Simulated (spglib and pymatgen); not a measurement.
# NdNiRu in Imma

```cif
data_Nd4Ni4Ru4
_chemical_formula_sum 'Nd4 Ni4 Ru4'
_space_group_name_H-M_alt 'Imma'
_space_group_IT_number 74
_space_group_name_Hall '-I 2b 2'
_cell_length_a 5.03911
_cell_length_b 5.29123
_cell_length_c 7.74610
_cell_angle_alpha 90.000
_cell_angle_beta 90.000
_cell_angle_gamma 90.000
loop_
_atom_site_label
_atom_site_type_symbol
_atom_site_symmetry_multiplicity
_atom_site_Wyckoff_symbol
_atom_site_fract_x
_atom_site_fract_y
_atom_site_fract_z
_atom_site_occupancy
Nd1 Nd 4 e 0.00000 0.25000 0.12131 1
Ni1 Ni 4 b 0.00000 0.00000 0.50000 1
Ru1 Ru 4 d 0.25000 0.25000 0.75000 1
```

How many optical modes are there at Γ, of which symmetry, and which show in IR and Raman spectra?

Point group mmm, 6 atoms in the primitive cell, 18 modes. Γ = Ag + B2g + B3g + 2Au + 5B1u + 4B2u + 4B3u. Acoustic: B1u + B2u + B3u. IR active: 4B1u + 3B2u + 3B3u. Raman active: Ag + B2g + B3g. Silent: 2Au. (Labels as in phonopy's character tables, standard setting.)

The structure is the DFT-relaxed one (GGA, GGA+U or r2SCAN) of Materials Project entry mp-1220082. Worked out with spglib and pymatgen to 0.01 Å.
